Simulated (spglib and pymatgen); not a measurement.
**Cs2KCo(CN)6: one structure**

Space group P2₁/c (No. 14); a = 7.7427 Å, b = 8.1645 Å, c = 13.6098 Å, α = 90.00°, β = 124.46°, γ = 90.00°

```json
[
 {"atom": "K", "site": "2d", "symmetry": "-1", "x": "0.5000", "y": "0.0000", "z": "0.5000"},
 {"atom": "Cs", "site": "4e", "symmetry": "1", "x": "0.2693", "y": "0.4348", "z": "0.2503"},
 {"atom": "Co", "site": "2a", "symmetry": "-1", "x": "0.0000", "y": "0.0000", "z": "0.0000"},
 {"atom": "C", "site": "4e", "symmetry": "1", "x": "0.2299", "y": "0.1235", "z": "0.0302"},
 {"atom": "C", "site": "4e", "symmetry": "1", "x": "0.0927", "y": "0.0208", "z": "0.1600"},
 {"atom": "C", "site": "4e", "symmetry": "1", "x": "0.1586", "y": "0.8072", "z": "0.0379"},
 {"atom": "N", "site": "4e", "symmetry": "1", "x": "0.3758", "y": "0.1996", "z": "0.0506"},
 {"atom": "N", "site": "4e", "symmetry": "1", "x": "0.2590", "y": "0.6870", "z": "0.0625"},
 {"atom": "N", "site": "4e", "symmetry": "1", "x": "0.1494", "y": "0.0365", "z": "0.2600"}
]
```

List the spots of the zero-order Laue zone for the beam along [211].

one of each Friedel pair, out to 0.50 1/Å (kinematic intensities, thin crystal, no double diffraction; above 0.5 % of the strongest):

```json
[
 {"hkl": "0 1 -1", "g (1/Å)": "0.151", "d (Å)": "6.602", "I (%)": "7.5"},
 {"hkl": "1 0 -2", "g (1/Å)": "0.157", "d (Å)": "6.362", "I (%)": "14"},
 {"hkl": "1 1 -3", "g (1/Å)": "0.252", "d (Å)": "3.965", "I (%)": "100"},
 {"hkl": "1 -2 0", "g (1/Å)": "0.291", "d (Å)": "3.439", "I (%)": "3.8"},
 {"hkl": "2 -1 -3", "g (1/Å)": "0.300", "d (Å)": "3.336", "I (%)": "16"},
 {"hkl": "0 2 -2", "g (1/Å)": "0.303", "d (Å)": "3.301", "I (%)": "36"},
 {"hkl": "2 0 -4", "g (1/Å)": "0.314", "d (Å)": "3.181", "I (%)": "41"},
 {"hkl": "2 -2 -2", "g (1/Å)": "0.356", "d (Å)": "2.809", "I (%)": "99"},
 {"hkl": "1 2 -4", "g (1/Å)": "0.385", "d (Å)": "2.596", "I (%)": "9.0"},
 {"hkl": "2 1 -5", "g (1/Å)": "0.392", "d (Å)": "2.551", "I (%)": "1.4"},
 {"hkl": "1 -3 1", "g (1/Å)": "0.428", "d (Å)": "2.336", "I (%)": "15"},
 {"hkl": "3 -1 -5", "g (1/Å)": "0.444", "d (Å)": "2.251", "I (%)": "45"},
 {"hkl": "0 3 -3", "g (1/Å)": "0.454", "d (Å)": "2.201", "I (%)": "5.2"},
 {"hkl": "2 -3 -1", "g (1/Å)": "0.458", "d (Å)": "2.185", "I (%)": "6.9"},
 {"hkl": "3 0 -6", "g (1/Å)": "0.472", "d (Å)": "2.121", "I (%)": "7.3"},
 {"hkl": "2 2 -6", "g (1/Å)": "0.504", "d (Å)": "1.982", "I (%)": "29"}
]
```

The structure is the DFT-relaxed one (GGA, GGA+U or r2SCAN) of Materials Project entry mp-505662. By spglib and pymatgen, symprec 0.01 Å.
